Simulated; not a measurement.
## The perfect zigzag BP nanoribbon (N = 2, F edges)

Wanted: the relaxed geometry and the bands of the zigzag BP nanoribbon (N = 2, F edges).

Main program and level: unnamed code; DFT PBE, plane waves, PAW; relaxation of a wire's period, in the first sound run; inputs show where later runs differ.

## Step 1: Set-up

The cell holds 6 atoms: 2 F, 2 B and 2 P. Its edges and angles: a = 13.770 Å, b = 7.000 Å, c = 3.222 Å, α = 90.0°, β = 90.0°, γ = 90.0°. Vacuum lies along a and b. The structure's axis is c.

## Step 2: Relaxing the period

Band widths follow the bond lengths, so the wire is relaxed first. The atoms and the third cell vector are free; the box across stays fixed as vacuum. Moments are seeded so that a magnetic state can form if it lies lower. A Fermi-Dirac smearing is set since the result may be a metal. The pressure printed is a third of the stress's trace over the whole box, vacuum included; only the stress along the axis is relaxed.

The input, input.yaml:

```yaml
crystal:
  lattice:
    - [13.77, 0.0, 0.0]
    - [0.0, 7.0, 0.0]
    - [0.0, 0.0, 3.2216145021]
  atoms:
    - { symbol: F, position: [0.254175744, 0.5, 0.0] }
    - { symbol: B, position: [0.356572259, 0.5, 0.0], spin: 0.5 }
    - { symbol: P, position: [0.626724764, 0.5, 0.0], spin: -0.5 }
    - { symbol: F, position: [0.745824256, 0.5, 0.0] }
    - { symbol: P, position: [0.424110385, 0.5, 0.5] }
    - { symbol: B, position: [0.559186638, 0.5, 0.5] }
magnetization:
  spin_polarized: true
kpoints:
  mp_grid: { grid: [1, 1, 25] }
scf:
  occupations: { method: fermi_dirac, width: 0.05 }
hamiltonian:
  xc: pbe
relax:
  cell: { fix: [a, b, alpha, beta, gamma] }
  max_steps: 60
```

Run with:

```console
$ dft run input.yaml --threads 8 --pin off --max-ram 16384MiB --backend cpu --events-out ev --progress --plain --runs-dir out
```

Numbers of over 12 decimals in the logs are rounded to 6 here.

Log:

```text
Engine: dft, x86_64-unknown-linux-gnu
Pseudopotentials: kind: paw
Pseudopotential: F, paw, valence charge 7, recommended cutoff 420 eV (normal), F.paw
Pseudopotential: B, paw, valence charge 3, recommended cutoff 420 eV (normal), B.paw
Pseudopotential: P, paw, valence charge 5, recommended cutoff 420 eV (normal), P.paw
Functional definition: PBE
  parameter kappa = 0.804
  parameter beta = 0.066725
  exchange = pbe_x(kappa = kappa, mu = beta*pi^2/3)
  correlation = pbe_c(beta = beta)
Crystal: 6 atoms, lattice volume = 310.531 Å³
Basis set: ecut = 420 eV, 6087 PW (Γ), exchange–correlation on 192×96×48 points (8 copies of the dense FFT grid, shifted against one another)
Bands: 22, of which v1, the nominal top of the filled ones, is band 15 counted from 1 (14 counted from 0)
Symmetry: 4 space group operations
Space group: Pmm2 (ITA 25), of the structure as read, at distance tolerance 6.8e-5 Å
Magnetic group: BNS 25.57 (UNI 155), of the structure as read, at distance tolerance 6.8e-5 Å
k-points: 13 of 25
Non-local potential: F, projectors of the file, l = 0: 2, l = 1: 2, l = 2: 1
Non-local potential: B, projectors of the file, l = 0: 2, l = 1: 2, l = 2: 1
Non-local potential: P, projectors of the file, l = 0: 2, l = 1: 2, l = 2: 2
PAW form: soft (Blöchl's): semilocal exchange-correlation on the pseudo side does not see the compensation charge
PAW one-centre angular grid: F, 110 points (default); XC on 64 Gauss nodes
PAW one-centre angular grid: B, 110 points (default); XC on 64 Gauss nodes
PAW one-centre angular grid: P, 110 points (default); XC on 64 Gauss nodes
Initial density: superposition of atomic densities (neutral atoms: chi_scale 0, normalization atom)
Starting moments: Σ|m| = 1 μB on 2 of 6 sites
Starting magnetic order: compensated ferrimagnet; no operation exchanges its spin sublattices
Initial wavefunctions: pseudopotential atomic-orbital guess
Functional: x = pbe(κ = 0.804, μ = 0.219515), c = pbe(β = 0.066725)
SCF iter   1: F=—  HF=-3441.533975 eV  |F-HF|=—  |Δ(HF+E_count)|=         —  Δρ=2.42e-2 (↑2.29e-2 ↓2.42e-2)  dr2=6.60e0  dr2_m=4.92e-2  M=-0.000 μB ∫|m|=0.309 μB  β_m=0.30  ethr=3.10e-3  ⟨swp⟩=9.0  Hψ=3923  notcnv=0  defer=2
preconditioner: auto → Resta (q_TF=auto, 1.848 Å⁻¹)  ε∞=1.9  [insulator: Δε(μ)=0.229 eV  Ē_g=11.123 eV  σ=0.050 eV  W_gap=0.81  n_scr=24 (ndim 8)  ℏωp=10.7 eV  f_vac=0.605  D(μ)=0.34/eV (n_scr^D=0)  ε∞_Penn≈1.9  vacuum switching on, ρ_ref=9.0e-3 e/Å³]
spin=Collinear: Resta preconditioning applied to the charge; magnetization (m = ρ↑ − ρ↓) channel mixes plain (no charge-response kernel on spin).
SCF iter   2: F=—  HF=-3440.045736 eV  |F-HF|=—  |Δ(HF+E_count)|=    1.49e0  Δρ=1.31e-2 (↑1.29e-2 ↓1.31e-2)  dr2=1.45e0  dr2_m=3.32e-2  M=-0.000 μB ∫|m|=0.197 μB  β_m=0.30  ethr=3.10e-3  ⟨swp⟩=3.0  Hψ=1432  notcnv=0  defer=42
SCF iter   3: F=—  HF=-3439.711200 eV  |F-HF|=—  |Δ(HF+E_count)|=   3.35e-1  Δρ=7.20e-3 (↑7.08e-3 ↓7.20e-3)  dr2=3.33e-1  dr2_m=1.82e-2  M=-0.000 μB ∫|m|=0.164 μB  β_m=0.30  ethr=3.10e-3  ⟨swp⟩=3.4  Hψ=1121  notcnv=0  defer=43
SCF iter   4: F=—  HF=-3439.647427 eV  |F-HF|=—  |Δ(HF+E_count)|=   6.38e-2  Δρ=2.91e-3 (↑2.91e-3 ↓2.72e-3)  dr2=3.34e-2  dr2_m=9.98e-3  M=-0.000 μB ∫|m|=0.133 μB  β_m=0.30  ethr=1.11e-3  ⟨swp⟩=3.9  Hψ=1153  notcnv=0  defer=42
SCF iter   5: F=—  HF=-3439.652356 eV  |F-HF|=—  |Δ(HF+E_count)|=   4.93e-3  Δρ=1.60e-3 (↑1.60e-3 ↓1.49e-3)  dr2=3.72e-3  dr2_m=5.62e-3  M=-0.000 μB ∫|m|=0.109 μB  β_m=0.30  ethr=1.11e-4  ⟨swp⟩=2.9  Hψ=1004  notcnv=0  defer=42
SCF iter   6: F=—  HF=-3439.656897 eV  |F-HF|=—  |Δ(HF+E_count)|=   4.54e-3  Δρ=1.11e-3 (↑1.08e-3 ↓1.11e-3)  dr2=5.31e-4  dr2_m=3.24e-3  M=-0.000 μB ∫|m|=0.090 μB  β_m=0.30  ethr=1.24e-5  ⟨swp⟩=2.1  Hψ=828  notcnv=0  defer=42
SCF iter   7: F=—  HF=-3439.659441 eV  |F-HF|=—  |Δ(HF+E_count)|=   2.54e-3  Δρ=8.37e-4 (↑8.13e-4 ↓8.37e-4)  dr2=5.08e-5  dr2_m=1.92e-3  M=-0.000 μB ∫|m|=0.074 μB  β_m=0.30  ethr=1.77e-6  ⟨swp⟩=2.0  Hψ=870  notcnv=0  defer=42
Mixer restart at iter 7: flushing history
spin-set hold released at iteration 7 (site moments contracting): the magnetisation degrees of freedom join the quasi-Newton model from the next iteration; the mixer history was flushed
SCF iter   8: F=—  HF=-3439.660942 eV  |F-HF|=—  |Δ(HF+E_count)|=   1.50e-3  Δρ=6.45e-4 (↑6.35e-4 ↓6.45e-4)  dr2=2.21e-5  dr2_m=1.16e-3  M=-0.000 μB ∫|m|=0.061 μB  β_m=0.64  ethr=1.69e-7  ⟨swp⟩=3.3  Hψ=1181  notcnv=0  defer=42
SCF iter   9: F=—  HF=-3439.663313 eV  |F-HF|=—  |Δ(HF+E_count)|=   2.37e-3  Δρ=1.17e-4 (↑9.42e-5 ↓1.17e-4)  dr2=7.12e-6  dr2_m=3.10e-5  M=0.000 μB ∫|m|=0.013 μB  β_m=0.80  ethr=7.37e-8  ⟨swp⟩=4.2  Hψ=1456  notcnv=0  defer=42
SCF iter  10: F=—  HF=-3439.663364 eV  |F-HF|=—  |Δ(HF+E_count)|=   5.10e-5  Δρ=5.66e-5 (↑5.66e-5 ↓4.55e-5)  dr2=2.06e-5  dr2_m=3.61e-6  M=-0.000 μB ∫|m|=0.005 μB  β_m=0.74  ethr=2.37e-8  ⟨swp⟩=3.2  Hψ=1222  notcnv=0  defer=42
SCF iter  11: F=—  HF=-3439.663370 eV  |F-HF|=—  |Δ(HF+E_count)|=   5.38e-6  Δρ=2.88e-5 (↑2.88e-5 ↓1.95e-5)  dr2=5.29e-6  dr2_m=5.81e-7  M=-0.000 μB ∫|m|=0.002 μB  β_m=0.63  ethr=2.37e-8  ⟨swp⟩=3.0  Hψ=1001  notcnv=0  defer=42
SCF iter  12: F=—  HF=-3439.663370 eV  |F-HF|=—  |Δ(HF+E_count)|=   5.36e-9  Δρ=9.47e-6 (↑8.98e-6 ↓9.47e-6)  dr2=6.61e-8  dr2_m=2.27e-7  M=-0.000 μB ∫|m|=0.001 μB  β_m=0.78  ethr=3.33e-10  ⟨swp⟩=4.7  Hψ=2592  notcnv=0
SCF iter  13: F=—  HF=-3439.663370 eV  |F-HF|=—  |Δ(HF+E_count)|=   5.22e-7  Δρ=4.98e-6 (↑4.33e-6 ↓4.98e-6)  dr2=9.40e-8  dr2_m=4.29e-8  M=-0.000 μB ∫|m|=0.000 μB  β_m=0.83  ethr=2.20e-10  ⟨swp⟩=5.0  Hψ=2091  notcnv=0
SCF iter  14: F=—  HF=-3439.663370 eV  |F-HF|=—  |Δ(HF+E_count)|=   9.21e-8  Δρ=2.75e-6 (↑2.75e-6 ↓1.94e-6)  dr2=8.79e-8  dr2_m=5.81e-9  M=-0.000 μB ∫|m|=0.000 μB  β_m=0.69  ethr=2.20e-10  ⟨swp⟩=5.0  Hψ=1923  notcnv=0
SCF iter  15: F=—  HF=-3439.663370 eV  |F-HF|=—  |Δ(HF+E_count)|=   8.67e-9  Δρ=8.63e-7 (↑8.63e-7 ↓5.07e-7)  dr2=3.44e-9  dr2_m=4.84e-10  M=-0.000 μB ∫|m|=0.000 μB  β_m=0.65  ethr=2.20e-10  ⟨swp⟩=4.4  Hψ=1704  notcnv=0
SCF iter  16: F=—  HF=-3439.663370 eV  |F-HF|=—  |Δ(HF+E_count)|=  2.73e-12  Δρ=2.35e-7 (↑1.61e-7 ↓2.35e-7)  dr2=2.26e-10  dr2_m=8.52e-11  M=-0.000 μB ∫|m|=0.000 μB  β_m=0.65  ethr=1.15e-11  ⟨swp⟩=3.0  Hψ=1389  notcnv=0
SCF iter  17: F=-3439.663370 eV  HF=-3439.663370 eV  |F-HF|=1.50e-11  |Δ(HF+E_count)|=  1.38e-10  Δρ=9.34e-8 (↑8.04e-8 ↓9.34e-8)  dr2=1.77e-11  dr2_m=1.74e-11  M=-0.000 μB ∫|m|=0.000 μB  ethr=1.00e-12  ⟨swp⟩=2.4  Hψ=1058  notcnv=0
[...]
SCF iter   9: F=-3439.895270 eV  HF=-3439.895270 eV  |F-HF|=9.09e-13  |Δ(HF+E_count)|=   3.50e-9  Δρ=3.45e-7 (↑2.84e-7 ↓3.45e-7)  dr2=5.93e-10  dr2_m=1.29e-10  M=0.000 μB ∫|m|=0.000 μB  ethr=3.19e-11  ⟨swp⟩=1.5  Hψ=1623  notcnv=0
the starting moments were not kept: the SCF closed with an absolute magnetisation of 1.8e-5 μB, where they sum to 1 μB in size (2 sites). That is at most 0.1 of that sum. Measured as dr2_m measures the in/out step, that magnetisation stands 3.2e-11 eV from none, at or under the dr2_threshold of 6.0e-7 eV: it is no larger than a step whose dr2_m would equal this threshold.
SCF 3 converged in 9 iterations: F = -3439.895270 eV  dr2 = 5.93e-10
  greatest PAW one-centre occupation: 0.934 electrons in one spin orbital (limit 2), on the F atom at site 3 (counted from 0), in its partial waves of l = 0
relax step   3: F+E_penalty+E_count = -3439.89526973 eV  Δ(F+E_penalty+E_count) = -4.886e-2 eV  max|allowed force component| = 2.760e-1 eV/Å  Δτ_max = 0.0329 Å  P = +0.108 GPa  Ω = 313.952 Å³  energy of the carried Pulay correction = -2.083e-3 eV  fix = [a, b, alpha, beta, gamma]  reactions: a +0.080, b +0.193 GPa  (9 SCF iters, dr2 threshold 6.00e-7 eV, accepted)
[...]
relax step   4: F+E_penalty+E_count = -3439.89673131 eV  Δ(F+E_penalty+E_count) = -1.462e-3 eV  max|allowed force component| = 4.862e-2 eV/Å  Δτ_max = 0.0047 Å  P = +0.054 GPa  Ω = 313.968 Å³  energy of the carried Pulay correction = -2.093e-3 eV  fix = [a, b, alpha, beta, gamma]  reactions: a -0.013, b +0.193 GPa  (7 SCF iters, dr2 threshold 6.00e-7 eV, accepted)
[...]
relax step   5: F+E_penalty+E_count = -3439.89684169 eV  Δ(F+E_penalty+E_count) = -1.104e-4 eV  max|allowed force component| = 7.128e-3 eV/Å  Δτ_max = 0.0016 Å  P = +0.067 GPa  Ω = 313.914 Å³  energy of the carried Pulay correction = -2.060e-3 eV  fix = [a, b, alpha, beta, gamma]  reactions: a +0.007, b +0.193 GPa  (6 SCF iters, dr2 threshold 1.48e-7 eV, accepted)
Initial wavefunctions: pseudopotential atomic-orbital guess (no wavefunctions were taken with the density)
iter 1 solved again at ethr=7.10e-7 eV; its pass at ethr=3.10e-3 eV (dr2=2.13e-4 eV) is discarded
SCF iter   1: F=—  HF=-3439.899098 eV  |F-HF|=—  |Δ(HF+E_count)|=         —  Δρ=2.99e-5 (↑2.98e-5 ↓2.99e-5)  dr2=1.44e-6  dr2_m=3.72e-11  M=-0.000 μB ∫|m|=0.000 μB  β_m=0.30  ethr=7.10e-7  ⟨swp⟩=4.2  Hψ=5622  notcnv=0
preconditioner: auto → Resta (q_TF=auto, 1.845 Å⁻¹)  ε∞=2.0  [insulator: Δε(μ)=1.321 eV  Ē_g=10.705 eV  σ=0.050 eV  W_gap=1.00  n_scr=24 (ndim 8)  ℏωp=10.7 eV  f_vac=0.645  D(μ)=0.00/eV (n_scr^D=0)  ε∞_Penn≈2.0  vacuum switching on, ρ_ref=8.3e-3 e/Å³]
spin=Collinear: Resta preconditioning applied to the charge; magnetization (m = ρ↑ − ρ↓) channel mixes plain (no charge-response kernel on spin).
SCF iter   2: F=—  HF=-3439.899236 eV  |F-HF|=—  |Δ(HF+E_count)|=   1.38e-4  Δρ=1.90e-5 (↑1.90e-5 ↓1.90e-5)  dr2=5.15e-7  dr2_m=2.29e-11  M=-0.000 μB ∫|m|=0.000 μB  β_m=0.47  ethr=4.81e-9  ⟨swp⟩=3.0  Hψ=1136  notcnv=0
SCF iter   3: F=—  HF=-3439.899346 eV  |F-HF|=—  |Δ(HF+E_count)|=   1.10e-4  Δρ=6.69e-6 (↑6.69e-6 ↓6.69e-6)  dr2=7.70e-8  dr2_m=5.78e-12  M=-0.000 μB ∫|m|=0.000 μB  β_m=0.50  ethr=1.72e-9  ⟨swp⟩=2.2  Hψ=902  notcnv=0
SCF iter   4: F=—  HF=-3439.899371 eV  |F-HF|=—  |Δ(HF+E_count)|=   2.57e-5  Δρ=7.07e-7 (↑7.07e-7 ↓7.07e-7)  dr2=2.32e-9  dr2_m=9.76e-13  M=-0.000 μB ∫|m|=0.000 μB  β_m=0.56  ethr=2.57e-10  ⟨swp⟩=2.0  Hψ=962  notcnv=0
SCF iter   5: F=—  HF=-3439.899371 eV  |F-HF|=—  |Δ(HF+E_count)|=   3.36e-7  Δρ=1.68e-7 (↑1.68e-7 ↓1.68e-7)  dr2=1.60e-10  dr2_m=2.89e-13  M=-0.000 μB ∫|m|=0.000 μB  β_m=0.60  ethr=7.74e-12  ⟨swp⟩=3.2  Hψ=1200  notcnv=0
SCF iter   6: F=-3439.899371 eV  HF=-3439.899371 eV  |F-HF|=1.08e-10  |Δ(HF+E_count)|=   1.59e-8  Δρ=4.29e-8 (↑4.29e-8 ↓4.19e-8)  dr2=1.84e-11  dr2_m=6.88e-14  M=-0.000 μB ∫|m|=0.000 μB  ethr=1.00e-12  ⟨swp⟩=5.4  Hψ=1913  notcnv=0
the starting moments were not kept: the SCF closed with an absolute magnetisation of 4.1e-7 μB, where they sum to 1 μB in size (2 sites). That is at most 0.1 of that sum. Measured as dr2_m measures the in/out step, that magnetisation stands 1.7e-14 eV from none, at or under the dr2_threshold of 6.0e-11 eV: it is no larger than a step whose dr2_m would equal this threshold.
SCF 6 converged in 6 iterations: F = -3439.899371 eV  dr2 = 1.84e-11
relax step   6: F+E_penalty+E_count = -3439.89937105 eV  Δ(F+E_penalty+E_count) = -2.529e-3 eV  max|allowed force component| = 6.962e-3 eV/Å  Δτ_max = 0.0000 Å  P = +0.080 GPa  Ω = 313.914 Å³  fix = [a, b, alpha, beta, gamma]  reactions: a -0.006, b +0.207 GPa  stress off target by 4.03e-2 GPa on what of the cell is left free  SCF on the basis re-selected at this cell (its energy is not comparable with the rows above)  (6 SCF iters)
basis re-selected at this cell: Δ(F+E_penalty+E_count) = -2.529e-3 eV, ΔP = +0.014 GPa vs the last step (what re-selecting the basis moved, of the pressure what is left beyond the Pulay correction that the steps carried, after the strain that the cell walked since its last selection, with what the two solves' SCF thresholds leave and, on support functions, any second-order correction that the steps lacked; it is no m [...]
SCF converged after 6 iterations
Magnetization: -0.0000 μB (15.0000 up, 15.0000 down)
Absolute magnetization: 0.0000 μB (∫|ρ↑−ρ↓|, with the PAW one-centre terms)
Spin contamination: 0.0000 ħ² per cell (⟨S²⟩ above its minimum at these occupations)
Per-site moments (μB) at R_I (Å): [(-1.5864291049203755e-9, 0.551363), (8.775002475296145e-9, 0.551363), (-2.9357433321495857e-8, 0.658345), (1.2664922888688358e-8, 0.658345), (-8.93036929660155e-9, 0.773877), (4.0608919561971454e-8, 0.749762)]
Free energy (F): -3439.899371 eV
Harris-Foulkes:  -3439.899371 eV  (|F-HF|=1.08e-10)
Internal energy: -3439.899370 eV  (E = F + TS)
E sigma→0 (E₀):  -3439.899371 eV
Entropy (-TS):   -0.000001 eV (-0.000 meV/atom)
Fermi energy:    -1.925475 eV
--- Per-component energies (eV) ---
  E_band       = -348.559250
  E_kinetic    = 649.409820
  E_local      = -4369.647695  (includes V_loc(G=0)·N_el)
  E_nonlocal   = 237.572747
  E_hartree    = 1842.382077
  E_xc         = -343.905047
  E_vxc        = -398.123218  (∫ρ·V_xc dr)
  E_paw        = -1696.963367  (= ΣΔE_a)
  E_vpaw       = -152.539210  (= ΣTr[D̂ρ^β])
  E_aug_tail   = 0.004132  (compensation charges beyond the density's cutoff)
  E_ewald      = 241.247963
  E_smearing   = -0.000001  (= −TS)
  E_closure    = -0.000000  (closes the sum)
  Σ components = -3439.899371   (vs F -3439.899371, Δ=0.00e0)
--- Forces (eV/Å), atoms counted from 1 ---
  atom   1  F      0.00404256     0.00000000     0.00000000
  atom   2  B     -0.00696169     0.00000000     0.00000000
  atom   3  P      0.00619170     0.00000000     0.00000000
  atom   4  F     -0.00562781     0.00000000     0.00000000
  atom   5  P      0.00381453     0.00000000     0.00000000
  atom   6  B     -0.00145782     0.00000000     0.00000000
  max |Σ_I F_I| component: 1.46e-6 eV/Å
--- Stress (GPa, compression-positive) ---
       -0.005874       0.000000       0.000000
        0.000000       0.206538       0.000000
        0.000000       0.000000       0.040308
  P = ⅓ Tr σ = 0.0803 GPa (0.803 kbar)
--- Relaxed structure (5 steps of the walk, 5 accepted, 1 SCFs on fresh bases) ---
  F+E_penalty+E_count = -3439.89937105 eV   max|allowed force component| = 6.962e-3 eV/Å   (the final SCF, on the basis selected at the relaxed cell)
  cell:  # Å, volume = 313.9138 Å³
    - [13.77, 0.0, 0.0]
    - [0.0, 7.0, 0.0]
    - [0.0, 0.0, 3.256706]
  atoms:
    - { symbol: F, position: [0.261192, 0.5, 0.0] }
    - { symbol: B, position: [0.358261, 0.5, 0.0] }
    - { symbol: P, position: [0.621193, 0.5, 0.0] }
    - { symbol: F, position: [0.737097, 0.5, 0.0] }
    - { symbol: P, position: [0.426304, 0.5, 0.5] }
    - { symbol: B, position: [0.562547, 0.5, 0.5] }
```

It took 11 s on 8 threads of Intel Xeon Platinum 8488C (Sapphire Rapids), shared host; peak memory 0.84 GiB.

Step by step:

| step | energy less that of the first step (eV) | largest force component (eV/Å) | pressure (GPa) | volume (Å³) |
| --- | --- | --- | --- | --- |
| 1 | 0.0000 | 2.3530 | -1.12 | 310.53 |
| 2 | -0.1830 | 1.4703 | -0.54 | 314.95 |
| 3 | -0.2319 | 0.2760 | 0.11 | 313.95 |
| 4 | -0.2334 | 0.0486 | 0.05 | 313.97 |
| 5 | -0.2335 | 0.0071 | 0.07 | 313.91 |
| 6* | -0.2360 | 0.0070 | 0.08 | 313.91 |

Relaxation steps marked * repeat the geometry before them on a plane-wave basis chosen anew for their cell, so energy and pressure can jump there.

Forces are held to the 4 operations that the run works with; a distortion that breaks them can't arise in this run.

```csv
cell as run,before,after,change
c (Å),3.222,3.257,+1.1 %
```

The atoms that moved most (Å, along periodic axes as changes of fractional coordinates times the final cell, across vacuum about the mean position):

```csv
atom,dx,dy,dz,length
F4,-0.120,0.000,0.000,0.120
F1,0.097,0.000,0.000,0.097
P3,-0.076,0.000,0.000,0.076
B6,0.046,0.000,0.000,0.046
P5,0.030,0.000,0.000,0.030
B2,0.023,0.000,0.000,0.023
```

Final coordinates:

```cif
data_structure
_symmetry_space_group_name_H-M 'P 1'
_symmetry_Int_Tables_number 1
_cell_length_a 13.7700
_cell_length_b 7.0000
_cell_length_c 3.2567
_cell_angle_alpha 90.000
_cell_angle_beta 90.000
_cell_angle_gamma 90.000
_cell_volume 313.91
loop_
_atom_site_label
_atom_site_type_symbol
_atom_site_fract_x
_atom_site_fract_y
_atom_site_fract_z
_atom_site_occupancy
F1 F 0.26119 0.50000 0.00000 1
B2 B 0.35826 0.50000 0.00000 1
P3 P 0.62119 0.50000 0.00000 1
F4 F 0.73710 0.50000 0.00000 1
P5 P 0.42630 0.50000 0.50000 1
B6 B 0.56255 0.50000 0.50000 1
```

This step gave:

```
cell length along the wire : 3.257 Å
```

The cell's length comes to 3.257 Å with no moment.

(Part 1 of 3 ends here.)

[Logs are printed without paths, hosts, clocks, repeated set-up lines and the standing remarks that a program may print on its own settings, such as how far it seeks lower states.]

[Hosts, paths, dates, database ids (printed as entryN), source tags and the programs' standing remarks are cut or masked in the printed files.]
